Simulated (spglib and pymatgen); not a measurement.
# CaNiP2O7 in P-1

Space group P-1 (No. 2); a = 6.313 Å, b = 6.556 Å, c = 7.019 Å, α = 83.26°, β = 89.76°, γ = 68.20°

```json
[
 {"atom": "Ca", "site": "2i", "symmetry": "1", "x": "0.7034", "y": "0.2726", "z": "0.3758"},
 {"atom": "Ni", "site": "2i", "symmetry": "1", "x": "0.2484", "y": "0.1282", "z": "0.1958"},
 {"atom": "P", "site": "2i", "symmetry": "1", "x": "0.1621", "y": "0.6590", "z": "0.1210"},
 {"atom": "P", "site": "2i", "symmetry": "1", "x": "0.2467", "y": "0.2196", "z": "0.6266"},
 {"atom": "O", "site": "2i", "symmetry": "1", "x": "0.9203", "y": "0.2525", "z": "0.0900"},
 {"atom": "O", "site": "2i", "symmetry": "1", "x": "0.2434", "y": "0.8113", "z": "0.2222"},
 {"atom": "O", "site": "2i", "symmetry": "1", "x": "0.3257", "y": "0.4160", "z": "0.1444"},
 {"atom": "O", "site": "2i", "symmetry": "1", "x": "0.3574", "y": "0.3792", "z": "0.5490"},
 {"atom": "O", "site": "2i", "symmetry": "1", "x": "0.1198", "y": "0.1553", "z": "0.4692"},
 {"atom": "O", "site": "2i", "symmetry": "1", "x": "0.0671", "y": "0.3484", "z": "0.7729"},
 {"atom": "O", "site": "2i", "symmetry": "1", "x": "0.4120", "y": "0.0023", "z": "0.7386"}
]
```

Question: Expand the sites to the full conventional cell.

Answer: 22 atoms, in fractional coordinates:

```json
[
 {"atom": "Ca", "x": "0.2966", "y": "0.7274", "z": "0.6242"},
 {"atom": "Ca", "x": "0.7034", "y": "0.2726", "z": "0.3758"},
 {"atom": "Ni", "x": "0.2484", "y": "0.1282", "z": "0.1958"},
 {"atom": "Ni", "x": "0.7516", "y": "0.8718", "z": "0.8042"},
 {"atom": "P", "x": "0.1621", "y": "0.6590", "z": "0.1210"},
 {"atom": "P", "x": "0.8379", "y": "0.3410", "z": "0.8790"},
 {"atom": "P", "x": "0.2467", "y": "0.2196", "z": "0.6266"},
 {"atom": "P", "x": "0.7533", "y": "0.7804", "z": "0.3734"},
 {"atom": "O", "x": "0.0797", "y": "0.7475", "z": "0.9100"},
 {"atom": "O", "x": "0.9203", "y": "0.2525", "z": "0.0900"},
 {"atom": "O", "x": "0.2434", "y": "0.8113", "z": "0.2222"},
 {"atom": "O", "x": "0.7566", "y": "0.1887", "z": "0.7778"},
 {"atom": "O", "x": "0.3257", "y": "0.4160", "z": "0.1444"},
 {"atom": "O", "x": "0.6743", "y": "0.5840", "z": "0.8556"},
 {"atom": "O", "x": "0.3574", "y": "0.3792", "z": "0.5490"},
 {"atom": "O", "x": "0.6426", "y": "0.6208", "z": "0.4510"},
 {"atom": "O", "x": "0.1198", "y": "0.1553", "z": "0.4692"},
 {"atom": "O", "x": "0.8802", "y": "0.8447", "z": "0.5308"},
 {"atom": "O", "x": "0.0671", "y": "0.3484", "z": "0.7729"},
 {"atom": "O", "x": "0.9329", "y": "0.6516", "z": "0.2271"},
 {"atom": "O", "x": "0.4120", "y": "0.0023", "z": "0.7386"},
 {"atom": "O", "x": "0.5880", "y": "0.9977", "z": "0.2614"}
]
```

The structure is the DFT-relaxed one (GGA, GGA+U or r2SCAN) of Materials Project entry mp-1042016. Worked out with spglib and pymatgen to 0.01 Å.
